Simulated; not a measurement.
# Straining KBaBiWO6 (F-43m): density functionals against G0W0, part 2 of 4

Aim: how the gap of KBaBiWO6 (F-43m) follows strain, by a semilocal functional, a hybrid and G0W0.

A semilocal functional, HSE06 and G0W0, plane waves, PAW. Known limits of the many-body steps: not at the basis limit; no spin-orbit coupling.

So far. Step 4 (Unstrained: PBE): The gap is direct, at (0.000, 0.000, 0.500). Step 5 (Unstrained: G0W0): The gap on the mesh goes from 2.17 eV to 3.05 eV, a correction of +0.88 eV. Between the two edge states, bare exchange in place of the xc potential would open the gap by 7.90 eV, and correlation takes back 7.02 eV.

**6. Unstrained: HSE06**

HSE06 mixes in a quarter of exact exchange at short range. Exchange couples all pairs of k points, which makes a full band path dear, so levels are read on the mesh and at chosen points.

This step: DFT, HSE06, plane waves, PAW; PAW set soft_1.

input.yaml reads:

```yaml
crystal:
  lattice:
    - [0.0, 4.2993894, 4.2993894]
    - [4.2993894, 0.0, 4.2993894]
    - [4.2993894, 4.2993894, 0.0]
  atoms:
    - { symbol: K, position: [0.75, 0.75, 0.75] }
    - { symbol: Ba, position: [0.25, 0.25, 0.25] }
    - { symbol: Bi, position: [0.0, 0.0, 0.0] }
    - { symbol: W, position: [0.5, 0.5, 0.5] }
    - { symbol: O, position: [0.7256740377, 0.2743259623, 0.2743259623] }
    - { symbol: O, position: [0.2743259623, 0.7256740377, 0.7256740377] }
    - { symbol: O, position: [0.7256740377, 0.7256740377, 0.2743259623] }
    - { symbol: O, position: [0.2743259623, 0.2743259623, 0.7256740377] }
    - { symbol: O, position: [0.2743259623, 0.7256740377, 0.2743259623] }
    - { symbol: O, position: [0.7256740377, 0.2743259623, 0.7256740377] }
kpoints:
  mp_grid: { grid: [4, 4, 4] }
  band_path:
    path:
      - [0.0, 0.0, 0.0]
      - [-0.5, -0.5, 0.0]
      - [-0.375, -0.375, 0.25]
      - [-0.375, 0.0, 0.375]
      - [0.0, 0.0, 0.5]
      - [-0.5, -0.25, 0.25]
    npoints: 1
hamiltonian:
  xc: hse06
  pseudopotentials: { kind: paw, paw: { folder: soft_1 } }
scf:
  occupations: { method: fixed }
  n_extra_bands: 7
output:
  eigenvalues: true
  write_density: true
  write_potential: true
  elf: true
  volumetric_format: npy
```

Launch:

```
$ dft run input.yaml --threads 2 --pin off --max-ram 92160MiB --backend cuda --events-out ev --progress --plain --runs-dir out --devices 1 --max-vram 13GiB
```

Numbers of over 12 decimals in the logs are rounded to 6 here.

Output:

```text
[...]
GPUs: using 1 of 1 available (devices: 1).
[...]
davidson cushion auto → on  (no smearing: the cushion is to keep the highest requested band from converging to the state above it; pin scf.eigensolver.cushion to override)
[...]
GPU FFT provider: cuFFT
GPU libraries: cuBLAS 13.8.2, cuFFT 12.4.0, cuSOLVER 12.3.4
Crystal: 10 atoms, lattice volume = 158.946 Å³
Basis set: ecut = 420 eV, 3119 PW (Γ)
[...]
Fermi energy:    8.039591 eV
[...]
--- Band table (eV; the first three rows and the last of 8) ---
  k-point 0: bands = [... 38 lower, 6.1292, 6.9411, 6.9411, 6.9411, 11.6377, 11.6377, 11.6377, 13.1303, ... 3 higher]
  k-point 1: bands = [... 38 lower, 6.6989, 6.6989, 6.8219, 7.3097, 11.4533, 11.7069, 11.7069, 13.0811, ... 3 higher]
  k-point 2: bands = [... 38 lower, 6.4029, 6.4029, 6.6635, 8.0396, 11.1932, 11.6435, 11.6435, 13.0867, ... 3 higher]
  k-point 7: bands = [... 38 lower, 6.1882, 6.5431, 6.6430, 7.0138, 11.7040, 11.7862, 12.3595, 13.0000, ... 3 higher]
[key lines of the parts left out:]
Free energy (F): -33691.405584 eV
```

The job ended after 46 s (1 × NVIDIA H100 80GB HBM3 (shared by 6 runs) with 2 threads of AMD EPYC 7R13 (Zen 3), shared host; peak memory 1.4 GiB; 69 s of CPU time).

Numbers from this step:

| Item | Value |
| --- | --- |
| gap | 3.154 eV |
| valence top at | L |
| conduction bottom at | L |
| least direct gap | 3.154 eV |

The gap stands +0.99 eV against PBE.

**7. Hydrostatic +4.0 %: relaxing the ions**

This step: DFT, PBE, plane waves, PAW; PAW set soft_1.

The cell differs from the one that the last finished run ended in (a 6.080 → 6.323 Å, b 6.080 → 6.323 Å, c 6.080 → 6.323 Å).

input.yaml reads:

```yaml
crystal:
  lattice:
    - [0.0, 4.471364976, 4.471364976]
    - [4.471364976, 0.0, 4.471364976]
    - [4.471364976, 4.471364976, 0.0]
  atoms:
    - { symbol: K, position: [0.75, 0.75, 0.75] }
    - { symbol: Ba, position: [0.25, 0.25, 0.25] }
    - { symbol: Bi, position: [0.0, 0.0, 0.0] }
    - { symbol: W, position: [0.5, 0.5, 0.5] }
    - { symbol: O, position: [0.7256740377, 0.2743259623, 0.2743259623] }
    - { symbol: O, position: [0.2743259623, 0.7256740377, 0.7256740377] }
    - { symbol: O, position: [0.7256740377, 0.7256740377, 0.2743259623] }
    - { symbol: O, position: [0.2743259623, 0.2743259623, 0.7256740377] }
    - { symbol: O, position: [0.2743259623, 0.7256740377, 0.2743259623] }
    - { symbol: O, position: [0.7256740377, 0.2743259623, 0.7256740377] }
kpoints:
  mp_grid: { grid: [4, 4, 4] }
hamiltonian:
  xc: pbe
  pseudopotentials: { kind: paw, paw: { folder: soft_1 } }
scf:
  occupations: { method: fermi_dirac, width: 0.02 }
relax:
  f_tol: 0.01
```

Output:

```text
GPUs: using 1 of 1 available (devices: 1).
[...]
GPU FFT provider: cuFFT
GPU libraries: cuBLAS 13.8.2, cuFFT 12.4.0, cuSOLVER 12.3.4
Crystal: 10 atoms, lattice volume = 178.793 Å³
Basis set: ecut = 420 eV, 3479 PW (Γ), exchange–correlation on 90×90×90 points (8 copies of the dense FFT grid, shifted against one another)
Bands: 52, of which v1, the nominal top of the filled ones, is band 42 counted from 1 (41 counted from 0)
[...]
- { symbol: Ba, position: [0.25, 0.25, 0.25] }
    - { symbol: Bi, position: [3.879628447438134e-19, 0, -3.8796284474381285e-19] }
    - { symbol: W, position: [0.5, 0.5, 0.5] }
    - { symbol: O, position: [0.721137, 0.278863, 0.278863] }
    - { symbol: O, position: [0.278863, 0.721137, 0.721137] }
    - { symbol: O, position: [0.721137, 0.721137, 0.278863] }
    - { symbol: O, position: [0.278863, 0.278863, 0.721137] }
    - { symbol: O, position: [0.278863, 0.721137, 0.278863] }
    - { symbol: O, position: [0.721137, 0.278863, 0.721137] }
[key lines of the parts left out:]
SCF converged after 2 iterations
Free energy (F): -33682.531434 eV
Fermi energy:    7.936605 eV
```

Wall time 9.7 s (1 × NVIDIA H100 80GB HBM3 (shared by 6 runs) with 2 threads); peak memory 1 GiB.

Step by step:

| step | energy less that of the first step (eV) | largest force component (eV/Å) |
| --- | --- | --- |
| 1 | 0.0000 | 1.0663 |
| 2 | -0.1283 | 0.2076 |
| 3 | -0.1328 | 0.0004 |
| 4 | -0.1328 | 0.0004 |

The run keeps the 24 symmetry operations that it works with, so distortions that break them were not tested.

The atoms that moved most (Å):

```csv
atom,dx,dy,dz,length
O5,0.041,0.000,0.000,0.041
O9,0.000,0.041,0.000,0.041
O8,0.000,0.000,0.041,0.041
O6,-0.041,0.000,0.000,0.041
O10,0.000,-0.041,0.000,0.041
O7,0.000,0.000,-0.041,0.041
```

**8. Hydrostatic +4.0 %: PBE**

input.yaml reads:

```yaml
crystal:
  lattice:
    - [0.0, 4.471364976, 4.471364976]
    - [4.471364976, 0.0, 4.471364976]
    - [4.471364976, 4.471364976, 0.0]
  atoms:
    - { symbol: K, position: [0.75, 0.75, 0.75] }
    - { symbol: Ba, position: [0.25, 0.25, 0.25] }
    - { symbol: Bi, position: [0.0, 0.0, 0.0] }
    - { symbol: W, position: [0.5, 0.5, 0.5] }
    - { symbol: O, position: [0.7211373493, 0.2788626507, 0.2788626507] }
    - { symbol: O, position: [0.2788626507, 0.7211373493, 0.7211373493] }
    - { symbol: O, position: [0.7211373493, 0.7211373493, 0.2788626507] }
    - { symbol: O, position: [0.2788626507, 0.2788626507, 0.7211373493] }
    - { symbol: O, position: [0.2788626507, 0.7211373493, 0.2788626507] }
    - { symbol: O, position: [0.7211373493, 0.2788626507, 0.7211373493] }
kpoints:
  mp_grid: { grid: [6, 6, 6] }
  band_path:
    path:
      - [0.0, 0.0, 0.0]
      - [-0.5, -0.5, 0.0]
      - [-0.375, -0.375, 0.25]
      - [-0.375, 0.0, 0.375]
      - [0.0, 0.0, 0.5]
      - [-0.5, -0.25, 0.25]
    npoints: 1
hamiltonian:
  xc: pbe
  pseudopotentials: { kind: paw, paw: { folder: soft_1 } }
scf:
  occupations: { method: fermi_dirac, width: 0.02 }
  n_extra_bands: 7
output:
  eigenvalues: true
  forces: true
  stress: true
  write_density: true
  write_potential: true
  elf: true
  volumetric_format: npy
```

Output:

```text
[...]
GPUs: using 1 of 1 available (devices: 1).
[...]
GPU FFT provider: cuFFT
GPU libraries: cuBLAS 13.8.2, cuFFT 12.4.0, cuSOLVER 12.3.4
Crystal: 10 atoms, lattice volume = 178.793 Å³
Basis set: ecut = 420 eV, 3479 PW (Γ), exchange–correlation on 90×90×90 points (8 copies of the dense FFT grid, shifted against one another)
[...]
k-point 0: bands = [... 38 lower, 5.9239, 6.7148, 6.7148, 6.7148, 9.8023, 9.8023, 9.8023, 10.5050, ... 3 higher]
  k-point 1: bands = [... 38 lower, 6.0181, 6.6206, 6.6206, 6.6753, 9.6528, 9.8105, 9.8105, 10.4568, ... 3 higher]
  k-point 2: bands = [... 38 lower, 6.4021, 6.4021, 6.4341, 6.5847, 9.3262, 9.6825, 9.6825, 10.4754, ... 3 higher]
  k-point 15: bands = [... 38 lower, 6.0069, 6.1853, 6.3188, 6.5782, 9.6732, 10.0278, 10.3336, 10.4258, ... 3 higher]
[key lines of the parts left out:]
SCF converged after 9 iterations
Free energy (F): -33682.532227 eV
Fermi energy:    7.941898 eV
P = ⅓ Tr σ = -11.2057 GPa (-112.057 kbar)
```

Elapsed: 8.9 s, on 1 × NVIDIA H100 80GB HBM3 (shared by 6 runs) with 2 threads; peak memory 1 GiB; 6.6 s of CPU time.

Numbers from this step:

* pressure: -11.21 GPa
* gap: 2.428 eV
* valence top at: Γ
* conduction bottom at: L
* least direct gap: 2.452 eV

The gap is indirect, with the least direct gap 0.02 eV higher. The pressure of -11 GPa says that this functional would shrink the cell; it is kept.

**9. Hydrostatic +4.0 %: G0W0**

This step: G0W0 on PBE, plane waves, PAW; PAW set soft_1.

input.yaml, the sections that differ from step 8:

```yaml
kpoints:
  mp_grid: { grid: [4, 4, 4] }
scf:
  occupations: { method: fixed }
gw:
  n_empty_bands: 597
  ecut_chi: 140
  qp_bands: [v3, c3]
  qp_kpoints: band_edges
  screening: { model: contour_deformation }
# crystal, hamiltonian: as in step 8
# output: removed
```

Output:

```text
GPUs: using 1 of 1 available (devices: 1).
[...]
GPU FFT provider: cuFFT
GPU libraries: cuBLAS 13.8.2, cuFFT 12.4.0, cuSOLVER 12.3.4
Crystal: 10 atoms, lattice volume = 178.793 Å³
Basis set: ecut = 420 eV, 3479 PW (Γ)
Bands: 52, of which v1, the nominal top of the filled ones, is band 42 counted from 1 (41 counted from 0)
Symmetry: 24 space group operations
[...]
k-points: 8 of 64 (time reversal used)
[...]
1    41      6.5185   -25.0364     4.7790   -19.9248  0.6871     6.1830     6.1859  root
[...]
7    42      6.4925   -25.0529     4.8674   -19.8413  0.6848     6.1451     6.1483  root
     7    43      9.7788   -14.5868    -4.2627   -19.4776  0.7443    10.4143    10.4069  root
     7    44      9.8614   -15.1199    -4.2085   -19.9797  0.7394    10.5208    10.5127  root
     7    45     10.1801   -12.2282    -3.7034   -16.4624  0.7689    10.7158    10.7108  root
[key lines of the parts left out:]
SCF converged after 10 iterations
Free energy (F): -33682.531506 eV
Fermi energy:    6.715158 eV
```

The job ended after 34 s (1 × NVIDIA H100 80GB HBM3 (shared by 6 runs) with 2 threads; peak memory 2.2 GiB).

Numbers from this step:

* bands summed: 639
* RPA ε∞ on this mesh (eigenvalues): 5.862, 5.862, 5.862
* plane waves in the screening matrix: 645
* G0W0 gap on the mesh: 3.185 eV
* k of the valence top: 0, 0, -0.5
* k of the conduction bottom: 0, 0, -0.5
* starting gap on the mesh: 2.428 eV
* least direct G0W0 gap on the computed points: 3.185 eV

The gap on the mesh goes from 2.43 eV to 3.18 eV, a correction of +0.76 eV, though a band edge has moved to another state.

**10. Hydrostatic +4.0 %: HSE06**

This step: DFT, HSE06, plane waves, PAW; PAW set soft_1.

input.yaml, as its differences from that of step 9:

```diff
@@ -18,4 +18,13 @@
   mp_grid: { grid: [4, 4, 4] }
+  band_path:
+    path:
+      - [0.0, 0.0, 0.0]
+      - [-0.5, -0.5, 0.0]
+      - [-0.375, -0.375, 0.25]
+      - [-0.375, 0.0, 0.375]
+      - [0.0, 0.0, 0.5]
+      - [-0.5, -0.25, 0.25]
+    npoints: 1
 hamiltonian:
-  xc: pbe
+  xc: hse06
   pseudopotentials: { kind: paw, paw: { folder: soft_1 } }
@@ -23,7 +32,4 @@
   occupations: { method: fixed }
-gw:
-  n_empty_bands: 597
-  ecut_chi: 140
-  qp_bands: [v3, c3]
-  qp_kpoints: band_edges
-  screening: { model: contour_deformation }
+  n_extra_bands: 7
+output:
+  eigenvalues: true
```

Output:

```text
[...]
GPUs: using 1 of 1 available (devices: 1).
[...]
GPU FFT provider: cuFFT
GPU libraries: cuBLAS 13.8.2, cuFFT 12.4.0, cuSOLVER 12.3.4
Crystal: 10 atoms, lattice volume = 178.793 Å³
Basis set: ecut = 420 eV, 3479 PW (Γ)
Bands: 49, of which v1, the nominal top of the filled ones, is band 42 counted from 1 (41 counted from 0)
Symmetry: 24 space group operations
[...]
k-points: 8 of 64 (time reversal used)
[...]
Fermi energy:    5.926753 eV
[...]
--- Band table (eV; the first three rows and the last of 8) ---
  k-point 0: bands = [... 38 lower, 4.8885, 5.6851, 5.6851, 5.6851, 10.0931, 10.0931, 10.0931, 10.8313, ... 3 higher]
  k-point 1: bands = [... 38 lower, 5.3574, 5.4835, 5.4835, 5.5920, 9.7446, 10.0391, 10.0391, 10.7692, ... 3 higher]
  k-point 2: bands = [... 38 lower, 5.2213, 5.2213, 5.4741, 5.9268, 9.3825, 9.7998, 9.7998, 10.8639, ... 3 higher]
  k-point 7: bands = [... 38 lower, 5.0843, 5.2812, 5.3664, 5.4398, 10.0754, 10.1520, 10.4453, 10.6985, ... 3 higher]
[key lines of the parts left out:]
Free energy (F): -33690.090369 eV
```

The job ended after 48 s (1 × NVIDIA H100 80GB HBM3 (shared by 6 runs) with 2 threads; peak memory 1.5 GiB).

This step gave:

```
gap                  : 3.456 eV
valence top at       : L
conduction bottom at : L
least direct gap     : 3.456 eV
```

The gap stands +1.03 eV against PBE, and the valence top moves to (0.000, 0.000, 0.500).

**11. Hydrostatic +3.0 %: relaxing the ions**

This step: DFT, PBE, plane waves, PAW; PAW set soft_1.

The cell differs from the one that the last finished run ended in (a 6.323 → 6.263 Å, b 6.323 → 6.263 Å, c 6.323 → 6.263 Å).

input.yaml reads:

```yaml
crystal:
  lattice:
    - [0.0, 4.428371082, 4.428371082]
    - [4.428371082, 0.0, 4.428371082]
    - [4.428371082, 4.428371082, 0.0]
  atoms:
    - { symbol: K, position: [0.75, 0.75, 0.75] }
    - { symbol: Ba, position: [0.25, 0.25, 0.25] }
    - { symbol: Bi, position: [0.0, 0.0, 0.0] }
    - { symbol: W, position: [0.5, 0.5, 0.5] }
    - { symbol: O, position: [0.7256740377, 0.2743259623, 0.2743259623] }
    - { symbol: O, position: [0.2743259623, 0.7256740377, 0.7256740377] }
    - { symbol: O, position: [0.7256740377, 0.7256740377, 0.2743259623] }
    - { symbol: O, position: [0.2743259623, 0.2743259623, 0.7256740377] }
    - { symbol: O, position: [0.2743259623, 0.7256740377, 0.2743259623] }
    - { symbol: O, position: [0.7256740377, 0.2743259623, 0.7256740377] }
kpoints:
  mp_grid: { grid: [4, 4, 4] }
hamiltonian:
  xc: pbe
  pseudopotentials: { kind: paw, paw: { folder: soft_1 } }
scf:
  occupations: { method: fermi_dirac, width: 0.02 }
relax:
  f_tol: 0.01
```

Output:

```text
GPUs: using 1 of 1 available (devices: 1).
[...]
GPU FFT provider: cuFFT
GPU libraries: cuBLAS 13.8.2, cuFFT 12.4.0, cuSOLVER 12.3.4
Crystal: 10 atoms, lattice volume = 173.685 Å³
Basis set: ecut = 420 eV, 3479 PW (Γ), exchange–correlation on 90×90×90 points (8 copies of the dense FFT grid, shifted against one another)
Bands: 52, of which v1, the nominal top of the filled ones, is band 42 counted from 1 (41 counted from 0)
[...]
- { symbol: Ba, position: [0.25, 0.25, 0.25] }
    - { symbol: Bi, position: [2.5462415829788304e-19, 0, -2.1545121086743876e-19] }
    - { symbol: W, position: [0.5, 0.5, 0.5] }
    - { symbol: O, position: [0.722370, 0.277630, 0.277630] }
    - { symbol: O, position: [0.277630, 0.722370, 0.722370] }
    - { symbol: O, position: [0.722370, 0.722370, 0.277630] }
    - { symbol: O, position: [0.277630, 0.277630, 0.722370] }
    - { symbol: O, position: [0.277630, 0.722370, 0.277630] }
    - { symbol: O, position: [0.722370, 0.277630, 0.722370] }
[key lines of the parts left out:]
SCF converged after 3 iterations
Free energy (F): -33682.860477 eV
Fermi energy:    8.365083 eV
```

The job ended after 11 s (1 × NVIDIA H100 80GB HBM3 (shared by 6 runs) with 2 threads; peak memory 1 GiB; 7.1 s of CPU time).

Relaxation path:

| step | energy less that of the first step (eV) | largest force component (eV/Å) |
| --- | --- | --- |
| 1 | 0.0000 | 0.8403 |
| 2 | -0.0723 | 0.1643 |
| 3 | -0.0750 | 0.0003 |
| 4 | -0.0750 | 0.0004 |

Forces are held to the 24 operations that the run works with; a distortion that breaks them can't arise in this run.

The atoms that moved most (Å):

```csv
atom,dx,dy,dz,length
O5,0.029,0.000,0.000,0.029
O9,0.000,0.029,0.000,0.029
O8,0.000,0.000,0.029,0.029
O7,0.000,0.000,-0.029,0.029
O10,0.000,-0.029,0.000,0.029
O6,-0.029,0.000,0.000,0.029
```

Final coordinates:

```cif
data_structure
_symmetry_space_group_name_H-M 'P 1'
_symmetry_Int_Tables_number 1
_cell_length_a 6.2627
_cell_length_b 6.2627
_cell_length_c 6.2627
_cell_angle_alpha 60.000
_cell_angle_beta 60.000
_cell_angle_gamma 60.000
_cell_volume 173.68
loop_
_atom_site_label
_atom_site_type_symbol
_atom_site_fract_x
_atom_site_fract_y
_atom_site_fract_z
_atom_site_occupancy
K1 K 0.75000 0.75000 0.75000 1
Ba2 Ba 0.25000 0.25000 0.25000 1
Bi3 Bi 0.00000 0.00000 0.00000 1
W4 W 0.50000 0.50000 0.50000 1
O5 O 0.72237 0.27763 0.27763 1
O6 O 0.27763 0.72237 0.72237 1
O7 O 0.72237 0.72237 0.27763 1
O8 O 0.27763 0.27763 0.72237 1
O9 O 0.27763 0.72237 0.27763 1
O10 O 0.72237 0.27763 0.72237 1
```

**12. Hydrostatic +3.0 %: PBE**

input.yaml reads:

```yaml
crystal:
  lattice:
    - [0.0, 4.428371082, 4.428371082]
    - [4.428371082, 0.0, 4.428371082]
    - [4.428371082, 4.428371082, 0.0]
  atoms:
    - { symbol: K, position: [0.75, 0.75, 0.75] }
    - { symbol: Ba, position: [0.25, 0.25, 0.25] }
    - { symbol: Bi, position: [0.0, 0.0, 0.0] }
    - { symbol: W, position: [0.5, 0.5, 0.5] }
    - { symbol: O, position: [0.7223698534, 0.2776301466, 0.2776301466] }
    - { symbol: O, position: [0.2776301466, 0.7223698534, 0.7223698534] }
    - { symbol: O, position: [0.7223698534, 0.7223698534, 0.2776301466] }
    - { symbol: O, position: [0.2776301466, 0.2776301466, 0.7223698534] }
    - { symbol: O, position: [0.2776301466, 0.7223698534, 0.2776301466] }
    - { symbol: O, position: [0.7223698534, 0.2776301466, 0.7223698534] }
kpoints:
  mp_grid: { grid: [6, 6, 6] }
  band_path:
    path:
      - [0.0, 0.0, 0.0]
      - [-0.5, -0.5, 0.0]
      - [-0.375, -0.375, 0.25]
      - [-0.375, 0.0, 0.375]
      - [0.0, 0.0, 0.5]
      - [-0.5, -0.25, 0.25]
    npoints: 1
hamiltonian:
  xc: pbe
  pseudopotentials: { kind: paw, paw: { folder: soft_1 } }
scf:
  occupations: { method: fermi_dirac, width: 0.02 }
  n_extra_bands: 7
output:
  eigenvalues: true
  forces: true
  stress: true
  write_density: true
  write_potential: true
  elf: true
  volumetric_format: npy
```

Output:

```text
[...]
GPUs: using 1 of 1 available (devices: 1).
[...]
GPU FFT provider: cuFFT
GPU libraries: cuBLAS 13.8.2, cuFFT 12.4.0, cuSOLVER 12.3.4
Crystal: 10 atoms, lattice volume = 173.685 Å³
Basis set: ecut = 420 eV, 3479 PW (Γ), exchange–correlation on 90×90×90 points (8 copies of the dense FFT grid, shifted against one another)
[...]
k-point 0: bands = [... 38 lower, 6.2264, 7.0179, 7.0179, 7.0179, 10.1567, 10.1567, 10.1567, 11.0471, ... 3 higher]
  k-point 1: bands = [... 38 lower, 6.3803, 6.9195, 6.9195, 6.9759, 10.0362, 10.1799, 10.1799, 10.9970, ... 3 higher]
  k-point 2: bands = [... 38 lower, 6.6928, 6.6928, 6.8786, 6.8793, 9.7450, 10.1022, 10.1022, 10.9836, ... 3 higher]
  k-point 15: bands = [... 38 lower, 6.3388, 6.4705, 6.5988, 6.8742, 10.0390, 10.4119, 10.7147, 11.0171, ... 3 higher]
[key lines of the parts left out:]
SCF converged after 9 iterations
Free energy (F): -33682.861424 eV
Fermi energy:    8.364945 eV
P = ⅓ Tr σ = -9.3730 GPa (-93.730 kbar)
```

It took 7.1 s on 1 × NVIDIA H100 80GB HBM3 (shared by 6 runs) with 2 threads; peak memory 1.1 GiB; 5 s of CPU time.

This step gave:

```yaml
pressure: -9.373 GPa
gap: 2.416 eV
valence_top_at: L
conduction_bottom_at: L
least_direct_gap: 2.416 eV
```

The gap is direct, at (0.000, 0.000, 0.500). The pressure of -9 GPa says that this functional would shrink the cell; it is kept.

(Continued in part 3 of 4.)

[Paths, hosts, dates, memory and timing lines, banners, echoed tables and standing remarks are left out of the program output.]

[Logs are printed without paths, hosts, clocks, repeated set-up lines and the standing remarks that a program may print on its own settings, such as how far it seeks lower states.]

[Runs of the session that timed out or met a known fault of the program may be left out.]

[Cells called generated may have been cut or substituted from an entry of the Crystallography Open Database or the Materials Project.]

[Hosts, paths, dates, database ids (printed as entryN), source tags and the programs' standing remarks are cut or masked in the printed files.]
